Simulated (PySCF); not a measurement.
Gas-phase reaction: 2 AlBr + H2 → 2 AlH + Br2

Energies from PySCF (xtb for GFN2), thermal terms from the rigid-rotor harmonic-oscillator model, ideal gas at 1 bar. The comparison is the NASA 1993 polynomial table, which mixes measured and estimated data. After a fit of one offset per element over all species, the range-separated, M06-2X, PBE0/def2-QZVP and CCSD(T)/def2-TZVPP enthalpies, where run, lie to one side of the table for AlBr (-34 kJ/mol), AlH (-36 kJ/mol): a fault of the table's entry, another state or a shared error of the levels is possible; this was not checked at source. † marks an energy on the PBE0/def2-TZVP geometry and frequencies; other levels use their own. CCSD(T) freezes the core. All species are closed-shell singlets. Br: all electrons, no relativistic terms. CCSD(T) isn't extrapolated to the basis-set limit. The table's entry may be an old estimate for AlBr, AlH (not checked at source).

CCSD(T)/def2-SVP† gives ΔH°(298 K) = 520.5 kJ.

Question: What does GFN2-xTB give, and where does the table lie?

Answer: GFN2-xTB: 358.8 kJ. Table: 517.9 kJ.
